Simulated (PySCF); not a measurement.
Gas-phase reaction: 2 SiOCl2 ⇌ 2 SiCl2 + O2

Energies from PySCF (xtb for GFN2), thermal terms from the rigid-rotor harmonic-oscillator model, ideal gas at 1 bar. † marks an energy on the PBE0/def2-TZVP geometry and frequencies; other levels use their own. MP2 and CCSD(T) freeze the core. Open shells (unrestricted): O2 (multiplicity 3); the rest are closed-shell singlets. GFN2 has no spin-polarisation term. SiOCl2: computed as isolated molecules; such fragments, hydroxides, amides, oligomers or adducts are transient or little studied in the gas. MP2 isn't extrapolated to the basis-set limit. CCSD(T) isn't extrapolated to the basis-set limit.

CCSD(T)/def2-SVP† gives ΔH°(298 K) = 476 kJ.

### Question
What do M06-2X/def2-TZVP†, MP2/def2-SVP†, GFN2-xTB give?

### Answer
M06-2X/def2-TZVP†: 544 kJ; MP2/def2-SVP†: 546 kJ; GFN2-xTB: 1039 kJ. For scale, ΔH°(298 K) is 476 kJ at this level, 542 kJ at ωB97M-V/def2-TZVP†, and runs from 398 to 1039 kJ over the 20 levels computed.
